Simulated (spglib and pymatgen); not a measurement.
```
Rb
1.0
    5.08878     0.00000     0.00000
   -2.54439     4.40701     0.00000
    0.00000     0.00000    16.88373
Rb
4
Direct
  0.00000   0.00000   0.00000
  0.00000   0.00000   0.50000
  0.33333   0.66667   0.75000
  0.66667   0.33333   0.25000
```

Question: Give the reciprocal lattice vectors (with 2π) and the volume of the Brillouin zone.

Answer: rows in 1/Å:
```
1.2347  0.7129  0.0000
0.0000  1.4257  0.0000
0.0000  0.0000  0.3721
```

Zone volume 0.6551 Å⁻³.

Question: How many irreducible k-points remain of a Γ-centred 6×6×2 mesh, with time reversal?

Answer: 14 of 72.

Coordinates from mp-604321 of the Materials Project (computed, not measured). Analysis: spglib and pymatgen, 0.01 Å.
